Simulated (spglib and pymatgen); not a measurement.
```cif
data_Pt4Y8
_chemical_formula_sum 'Y8 Pt4'
_space_group_name_H-M_alt 'Pnma'
_space_group_IT_number 62
_space_group_name_Hall '-P 2ac 2n'
_cell_length_a 7.16519
_cell_length_b 4.78606
_cell_length_c 8.81547
_cell_angle_alpha 90.000
_cell_angle_beta 90.000
_cell_angle_gamma 90.000
loop_
_space_group_symop_operation_xyz
  'x, y, z'
  '-x, -y, -z'
  '-x+1/2, -y, z+1/2'
  'x+1/2, y, -z+1/2'
  'x+1/2, -y+1/2, -z+1/2'
  '-x+1/2, y+1/2, z+1/2'
  '-x, y+1/2, -z'
  'x, -y+1/2, z'
loop_
_atom_site_label
_atom_site_type_symbol
_atom_site_symmetry_multiplicity
_atom_site_Wyckoff_symbol
_atom_site_fract_x
_atom_site_fract_y
_atom_site_fract_z
_atom_site_occupancy
Y1 Y 4 c 0.14266 0.25000 0.41804 1
Y2 Y 4 c 0.00886 0.25000 0.83394 1
Pt1 Pt 4 c 0.24072 0.25000 0.09237 1
```

Q: How many optical modes are there at Γ, of which symmetry, and which show in IR and Raman spectra?

A: Point group mmm, 12 atoms in the primitive cell, 36 modes. Γ = 6Ag + 3B1g + 6B2g + 3B3g + 3Au + 6B1u + 3B2u + 6B3u. Acoustic: B1u + B2u + B3u. IR active: 5B1u + 2B2u + 5B3u. Raman active: 6Ag + 3B1g + 6B2g + 3B3g. Silent: 3Au. (Labels as in phonopy's character tables, standard setting.)

Structure: Materials Project mp-1102657, relaxed with DFT. (spglib and pymatgen; tolerance 0.01 Å.)
